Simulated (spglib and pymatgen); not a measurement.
**Cu$_{2}$PO$_{4}$ in P-1**

Space group P-1 (No. 2); a = 5.996 Å, b = 6.193 Å, c = 9.234 Å, α = 73.98°, β = 84.15°, γ = 79.68°

| atom | site | symmetry | x | y | z |
|---|---|---|---|---|---|
| Cu | 2i | 1 | 0.1921 | 0.3281 | 0.9701 |
| Cu | 2i | 1 | 0.0252 | 0.1167 | 0.7284 |
| Cu | 2i | 1 | 0.4514 | 0.6158 | 0.3655 |
| Cu | 2i | 1 | 0.4355 | 0.1881 | 0.3455 |
| P | 2i | 1 | 0.1207 | 0.6987 | 0.6175 |
| P | 2i | 1 | 0.2907 | 0.8051 | 0.0010 |
| O | 2i | 1 | 0.1951 | 0.0495 | 0.9089 |
| O | 2i | 1 | 0.2407 | 0.4606 | 0.7010 |
| O | 2i | 1 | 0.8655 | 0.3542 | 0.0223 |
| O | 2i | 1 | 0.1511 | 0.7125 | 0.4460 |
| O | 2i | 1 | 0.1241 | 0.2565 | 0.3292 |
| O | 2i | 1 | 0.4726 | 0.2606 | 0.0628 |
| O | 2i | 1 | 0.2793 | 0.8014 | 0.1681 |
| O | 2i | 1 | 0.7550 | 0.1153 | 0.3545 |

Task: Expand the sites to the full conventional cell.

Result: 28 atoms, in fractional coordinates:

```tsv
atom	x	y	z
Cu	0.1921	0.3281	0.9701
Cu	0.8079	0.6719	0.0299
Cu	0.0252	0.1167	0.7284
Cu	0.9748	0.8833	0.2716
Cu	0.4514	0.6158	0.3655
Cu	0.5486	0.3842	0.6345
Cu	0.4355	0.1881	0.3455
Cu	0.5645	0.8119	0.6545
P	0.1207	0.6987	0.6175
P	0.8793	0.3013	0.3825
P	0.2907	0.8051	0.0010
P	0.7093	0.1949	0.9990
O	0.1951	0.0495	0.9089
O	0.8049	0.9505	0.0911
O	0.2407	0.4606	0.7010
O	0.7593	0.5394	0.2990
O	0.1345	0.6458	0.9777
O	0.8655	0.3542	0.0223
O	0.1511	0.7125	0.4460
O	0.8489	0.2875	0.5540
O	0.1241	0.2565	0.3292
O	0.8759	0.7435	0.6708
O	0.4726	0.2606	0.0628
O	0.5274	0.7394	0.9372
O	0.2793	0.8014	0.1681
O	0.7207	0.1986	0.8319
O	0.2450	0.8847	0.6455
O	0.7550	0.1153	0.3545
```

The structure is the DFT-relaxed one (GGA, GGA+U or r2SCAN) of Materials Project entry mp-17281. By spglib and pymatgen, symprec 0.01 Å.
